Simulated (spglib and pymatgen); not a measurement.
ZrTiS6 structure problem

Space group Pm (No. 6); a = 5.1199 Å, b = 3.5359 Å, c = 9.1141 Å, α = γ = 90.00°, β = 96.54°

```json
[
 {"atom": "Zr", "site": "1a", "symmetry": "m", "x": "0.7209", "y": "0.0000", "z": "0.3521"},
 {"atom": "Ti", "site": "1b", "symmetry": "m", "x": "0.2807", "y": "0.5000", "z": "0.6519"},
 {"atom": "S", "site": "1b", "symmetry": "m", "x": "0.4814", "y": "0.5000", "z": "0.1760"},
 {"atom": "S", "site": "1a", "symmetry": "m", "x": "0.5117", "y": "0.0000", "z": "0.8148"},
 {"atom": "S", "site": "1b", "symmetry": "m", "x": "0.8836", "y": "0.5000", "z": "0.1732"},
 {"atom": "S", "site": "1a", "symmetry": "m", "x": "0.1169", "y": "0.0000", "z": "0.8157"},
 {"atom": "S", "site": "1b", "symmetry": "m", "x": "0.7629", "y": "0.5000", "z": "0.5589"},
 {"atom": "S", "site": "1a", "symmetry": "m", "x": "0.2419", "y": "0.0000", "z": "0.4574"}
]
```

Question: List the spots of the zero-order Laue zone for the beam along [010].

Answer: one of each Friedel pair, out to 0.47 1/Å (kinematic intensities, thin crystal, no double diffraction; above 0.5 % of the strongest):

```tsv
hkl	g (1/Å)	d (Å)	I (%)
001	0.110	9.055	58
100	0.197	5.087	10
1 0 -1	0.214	4.668	69
002	0.221	4.527	28
101	0.236	4.234	64
1 0 -2	0.278	3.591	13
003	0.331	3.018	22
1 0 -3	0.365	2.736	4.3
200	0.393	2.543	24
2 0 -1	0.396	2.525	38
103	0.404	2.475	6.3
201	0.420	2.379	100
2 0 -2	0.428	2.334	82
004	0.442	2.264	20
1 0 -4	0.463	2.162	13
202	0.472	2.117	2.3
```

The structure is the DFT-relaxed one (GGA, GGA+U or r2SCAN) of Materials Project entry mp-1215190. By spglib and pymatgen, symprec 0.01 Å.
